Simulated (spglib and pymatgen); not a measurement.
Film: TaMn2, P6₃/mmc (No. 194), a = b = 4.9517 Å, c = 7.8692 Å, α = β = 90.00°, γ = 120.00°.

Substrate: CaF2, Fm-3m (No. 225), a = b = c = 5.5160 Å, α = β = γ = 90.00°; face (001).

Question: How well do low-index faces of TaMn2 match CaF2 (001)? Give a small common cell within about 3 % in length and 1 % in angle.

Answer: One answer among several that fit: lattice matching after Zur and McGill, cells up to 250 Å², about 3 % in length and 1 % in angle, strain as put on the film; geometry alone, chemistry at the interface ignored.

```tsv
film face	film meshes	substrate meshes	area (Å²)	side 1 (Å)	side 2 (Å)	angle (°)	strain 1 (%)	strain 2 (%)
(001)	none	–	–	–	–	–	–	–
(100)	4	10	152.1	7.80	19.50	90.0	-0.9	-1.5
(110)	none	–	–	–	–	–	–	–
(101)	none	–	–	–	–	–	–	–
```

CaF2: Coordinates from mp-2741 of the Materials Project (computed, not measured).

Coordinates from mp-12678 of the Materials Project (computed, not measured). Worked out with spglib and pymatgen to 0.01 Å.
